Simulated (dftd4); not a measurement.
C3H9O (SMILES CC(C)[OH2+]), charge +1, singlet, at a GFN2-xTB geometry; dftd4 4.2.0 with D4 for revpbe.

dftd4 was given this input:
```
$ dftd4 mol.xyz --func revpbe --charge 1 --json dftd4.json --noedisp --property

# file mol.xyz
13

O      0.08715392     1.33685572    -0.19631696
C     -0.00283550    -0.06602501     0.39656215
H      0.92922117     1.77037076     0.05471356
H      0.00850047     0.04352489     1.48508442
C     -1.31246006    -0.63431421    -0.08968521
C      1.21739225    -0.80065399    -0.09929074
H     -1.33230123    -0.68098198    -1.17526157
H      1.22274367    -0.84897819    -1.18496275
H     -2.16080137    -0.05243261     0.26311362
H      2.13726122    -0.33503360     0.24679442
H     -1.42698001    -1.64464911     0.29232962
H      1.20152459    -1.81747536     0.28234952
H     -0.68898007     1.87676876     0.06085766
```

Task: What does dftd4 print? Leave out banner, timings and long lists.

Result: 
```
                    ____  _____ _____     ____  _  _
      -------------|  _ \|  ___|_   _|---|  _ \| || |------------
     |             | | | | |_    | | ___ | | | | || |_           |
     |             | |_| |  _|   | ||___|| |_| |__   _|          |
     |             |____/|_|     |_|     |____/   |_|            |
     |             ===================================           |
     |            E. Caldeweyher, S. Ehlert & S. Grimme          |
     |          Mulliken Center for Theoretical Chemistry        |
     |                    University of Bonn                     |
      -----------------------------------------------------------

Rational (Becke-Johnson) damping: revpbe-D4-ATM
---------------------
  s6         1.0000
  s8         1.7468
  s9         1.0000
  a1         0.5363
  a2         3.0726
 alp        16.0000
--------------------

Atomic data, radii in Ångström:
------------------------------------------------------
   Z          R(cov)      r4/r2   hardness         EN
------------------------------------------------------
   8 O        0.8400     1.3725     0.5869     3.4400
   6 C        1.0000     1.6431     0.4220     2.5500
   1 H        0.4267     1.0622     0.4726     2.2000
------------------------------------------------------

Atomic reference systems (in atomic units):
----------------------------------------------------------------------------
   Z        #      CN     q+Z       C6(AA)   #      CN     q+Z       C6(AA)
----------------------------------------------------------------------------
   8 O      1  0.0000  8.0000      15.5711   2  0.8042  7.6453      20.8489
            3  1.6112  7.4012      24.8631   4  0.9798  8.0000      14.9880
   6 C      1  0.0000  6.0000      49.3833   2  0.9189  5.8288      52.1688
            3  1.9079  5.8579      35.6972   4  2.8312  5.7775      35.8445
            5  3.7487  5.7435      28.6317   6  2.9183  5.8956      32.2504
            7  0.8556  6.2103      25.6194
   1 H      1  0.0000  1.0000       7.6362   2  0.8942  1.0000       3.0374
----------------------------------------------------------------------------

Atomic properties (in atomic units):
----------------------------------------------------------------------------
     #    Z              CN          q      C6(AA)        C8(AA)   alpha(0)
----------------------------------------------------------------------------
     1    8 O        2.4322    -0.4854     22.3351      450.7337     6.3969
     2    6 C        3.7025     0.0103     22.9781      664.5652     6.9335
     3    1 H        0.8029     0.2949      0.7368        8.9061     1.3484
     4    1 H        0.9240     0.1627      1.3093       15.8270     1.7894
     5    6 C        3.7537    -0.1425     26.0644      753.8264     7.3672
     6    6 C        3.7537    -0.1425     26.0644      753.8264     7.3672
     7    1 H        0.9249     0.1736      1.2427       15.0224     1.7433
     8    1 H        0.9249     0.1736      1.2427       15.0224     1.7433
     9    1 H        0.9248     0.1686      1.2727       15.3844     1.7642
    10    1 H        0.9248     0.1686      1.2727       15.3844     1.7642
    11    1 H        0.9250     0.1615      1.3163       15.9122     1.7942
    12    1 H        0.9250     0.1615      1.3163       15.9122     1.7942
    13    1 H        0.8029     0.2949      0.7368        8.9061     1.3484
----------------------------------------------------------------------------

Molecular properties (in atomic units):
----------------------------------------
 molecular C6                 859.0999
 molecular C8               18279.4401
----------------------------------------

Dispersion energy:      -2.2162561716373E-02 Eh

[Info] JSON dump of results written to 'dftd4.json'
```
